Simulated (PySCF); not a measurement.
Gas-phase reaction: 4 Cl + 2 C → C2Cl4

Computed with PySCF (xtb for GFN2) and rigid-rotor harmonic-oscillator thermochemistry at 1 bar. 'Table' is the NASA 1993 thermochemical table (part measured, part estimated). † marks an energy on the PBE0/def2-TZVP geometry and frequencies; other levels use their own. MP2 freezes the core. Open shells (unrestricted): Cl (multiplicity 2, electronic degeneracy 6), C (multiplicity 3, electronic degeneracy 9); the rest are closed-shell singlets. GFN2 has no spin-polarisation term. Spin-orbit splitting is ignored; it lowers the true energy and changes the entropy of Cl, C. MP2 isn't extrapolated to the basis-set limit; its ΔH°(298 K) is -1881.3 kJ in def2-SVP and -1994.6 kJ in def2-TZVPP. The harmonic model lacks anharmonicity and excited electronic states, which grow with temperature; levels with a mode under 35 cm⁻¹ are left out. Soft modes under 120 cm⁻¹ make the harmonic entropy rough for C2Cl4. The table's entry may be an old estimate for C2Cl4 (not checked at source).

ΔH° and ΔS° at 298 K: table -1931 kJ, -636 J/K; BLYP/def2-TZVP† -1886 kJ, -649 J/K; GFN2-xTB -2441 kJ, -639 J/K; MP2/def2-SVP† -1881 kJ, -649 J/K; MP2/def2-TZVPP† -1995 kJ, -649 J/K.

Problem. With the heat capacities included, give log10 K at 500, 1400, 1600, 2000, 2500 K for each.

Solution. 
```csv
T (K),table,BLYP/def2-TZVP†,GFN2-xTB,MP2/def2-SVP†,MP2/def2-TZVPP†
500,168.3,163.0,221.5,162.5,174.3
1400,38.0,35.9,57.3,35.7,40.0
1600,29.0,27.1,45.9,26.9,30.6
2000,16.3,14.8,29.9,14.6,17.6
2500,6.2,4.9,17.2,4.8,7.2
```
Ten kJ in ΔG° is worth 1.04 decades in K at 500 K and 0.21 at 2500 K. Holding ΔH° and ΔS° at their 298 K values would give 7.1 (table), 5.5 (BLYP/def2-TZVP†), 17.6 (GFN2-xTB) at 2500 K.
